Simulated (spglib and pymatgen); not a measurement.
```cif
data_Cu4La8S20Sb4
_chemical_formula_sum 'La8 Cu4 Sb4 S20'
_space_group_name_H-M_alt 'Ima2'
_space_group_IT_number 46
_space_group_name_Hall 'I 2 -2a'
_cell_length_a 13.31242
_cell_length_b 7.56450
_cell_length_c 7.67981
_cell_angle_alpha 90.000
_cell_angle_beta 90.000
_cell_angle_gamma 90.000
loop_
_atom_site_label
_atom_site_type_symbol
_atom_site_symmetry_multiplicity
_atom_site_Wyckoff_symbol
_atom_site_fract_x
_atom_site_fract_y
_atom_site_fract_z
_atom_site_occupancy
La1 La 4 a 0.00000 0.00000 0.28231 1
La2 La 4 b 0.25000 0.63428 0.16594 1
Cu1 Cu 4 a 0.00000 0.00000 0.81666 1
Sb1 Sb 4 b 0.25000 0.32917 0.49744 1
S1 S 8 c 0.10131 0.33887 0.11454 1
S2 S 8 c 0.10527 0.68016 0.45504 1
S3 S 4 b 0.25000 0.00806 0.28317 1
```

List the strongest reflections for Fe Kα radiation (λ = 1.93735 Å).

Simulated powder pattern, Fe Kα, λ = 1.93735 Å (kinematic, ideal powder, no thermal factors, no anomalous dispersion; the 30 strongest lines at most, above 1 %, up to 2θ = 90°):

| 2θ (°) | I/Imax (%) | hkl |
|---|---|---|
| 26.74 | 38 | (211) |
| 33.84 | 74 | (400) |
| 33.86 | 72 | (202) |
| 33.97 | 36 | (112) |
| 34.27 | 99 | (220)+(121) |
| 41.87 | 81 | (312) |
| 42.12 | 100 | (321) |
| 42.14 | 63 | (022) |
| 45.31 | 20 | (402) |
| 45.62 | 22 | (420) |
| 45.64 | 14 | (222) |
| 47.09 | 32 | (013) |
| 47.70 | 30 | (031) |
| 50.32 | 19 | (213) |
| 54.89 | 20 | (512) |
| 55.09 | 25 | (521) |
| 55.10 | 36 | (422) |
| 60.56 | 23 | (602) |
| 60.82 | 19 | (620) |
| 64.35 | 22 | (240)+(141) |
| 65.26 | 13 | (033) |
| 67.91 | 13 | (233) |
| 68.73 | 15 | (314) |
| 69.63 | 13 | (341) |
| 69.64 | 15 | (042) |
| 71.20 | 19 | (800) |
| 79.71 | 14 | (442) |
| 84.60 | 13 | (640) |
| 86.34 | 15 | (822) |
| 87.87 | 16 | (633) |

The structure is the DFT-relaxed one (GGA, GGA+U or r2SCAN) of Materials Project entry mp-1105298. By spglib and pymatgen, symprec 0.01 Å.
